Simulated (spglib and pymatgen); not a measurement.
```
YbIn2Pt
1.0
    2.20217    -5.14969     0.00000
    2.20217     5.14969     0.00000
    0.00000     0.00000     8.08818
Yb In Pt
2 4 2
Direct
  0.56836   0.43164   0.25000
  0.43164   0.56836   0.75000
  0.85739   0.14261   0.44890
  0.14261   0.85739   0.55110
  0.14261   0.85739   0.94890
  0.85739   0.14261   0.05110
  0.28102   0.71898   0.25000
  0.71898   0.28102   0.75000
```

Task: Compute the reciprocal basis b1, b2, b3 (a_i·b_j = 2π δ_ij).

Result: rows in 1/Å:
```
 1.4266  -0.6101   0.0000
 1.4266   0.6101   0.0000
 0.0000   0.0000   0.7768
```

Zone volume 1.352 Å⁻³.

Task: Reduce the Γ-centred 8×8×4 Monkhorst–Pack mesh by symmetry and time reversal: how many points are left?

Result: 63 of 256.

Coordinates from mp-1078504 of the Materials Project (computed, not measured). (spglib and pymatgen; tolerance 0.01 Å.)
